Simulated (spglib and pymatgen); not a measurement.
Space group P6/mmm (No. 191); a = 8.6692 Å, b = 8.6692 Å, c = 3.9708 Å, α = 90.00°, β = 90.00°, γ = 120.00°

```tsv
atom	site	symmetry	x	y	z
Tb	2c	-6m2	0.3333	0.6667	0.0000
Tb	1a	6/mmm	0.0000	0.0000	0.0000
Ga	3g	mmm	0.5000	0.5000	0.5000
Co	6j	m2m	0.0000	0.3176	0.0000
Co	6m	mm2	0.1630	0.3259	0.5000
```

The cell is strained by -3 % along [111]; perpendicular directions and fractional coordinates are kept.

**Question.** What space group results, and how do the sites split?

**Answer.** Monoclinic, point group 2/m (order 4, from 24), Pearson symbol mS36. Sites in one of the equivalent settings:

Space group C2/m (No. 12); a = 8.4548 Å, b = 15.0156 Å, c = 3.9504 Å, α = 90.00°, β = 91.32°, γ = 90.00°

```
atom  site  symmetry       x       y       z
----  ----  --------  ------  ------  ------
Tb      4g         2  0.0000  0.3333  0.0000
Tb      2a       2/m  0.0000  0.0000  0.0000
Ga      4f        -1  0.2500  0.2500  0.5000
Ga      2d       2/m  0.0000  0.5000  0.5000
Co      8j         1  0.1588  0.1588  0.0000
Co      4i         m  0.3176  0.0000  0.0000
Co      8j         1  0.2444  0.0815  0.5000
Co      4h         2  0.5000  0.3370  0.5000
```

Coordinates from mp-1208354 of the Materials Project (computed, not measured). (spglib and pymatgen; tolerance 0.01 Å.)
